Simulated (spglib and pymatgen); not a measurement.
```yaml
crystal:
  lattice:
    - [-2.10187, 2.10187, 6.93896]
    - [2.10187, -2.10187, 6.93896]
    - [2.10187, 2.10187, -6.93896]
  atoms:
    - { symbol: Rb, position: [0.64525, 0.64525, 0.00000] }
    - { symbol: Rb, position: [0.35475, 0.35475, 0.00000] }
    - { symbol: Co, position: [0.00000, 0.00000, 0.00000] }
    - { symbol: F, position: [0.00000, 0.50000, 0.50000] }
    - { symbol: F, position: [0.50000, 0.00000, 0.50000] }
    - { symbol: F, position: [0.85329, 0.85329, 0.00000] }
    - { symbol: F, position: [0.14671, 0.14671, 0.00000] }
```

**Question.** Give the reciprocal lattice vectors (with 2π) and the volume of the Brillouin zone.

**Answer.** rows in 1/Å:
```
0.0000  1.4947  0.4527
1.4947  0.0000  0.4527
1.4947  1.4947  0.0000
```

Zone volume 2.023 Å⁻³.

**Question.** How many irreducible k-points remain of a Γ-centred 12×12×12 mesh, with time reversal?

**Answer.** 163 of 1728.

The structure is the DFT-relaxed one (GGA, GGA+U or r2SCAN) of Materials Project entry mp-559959. Worked out with spglib and pymatgen to 0.01 Å.
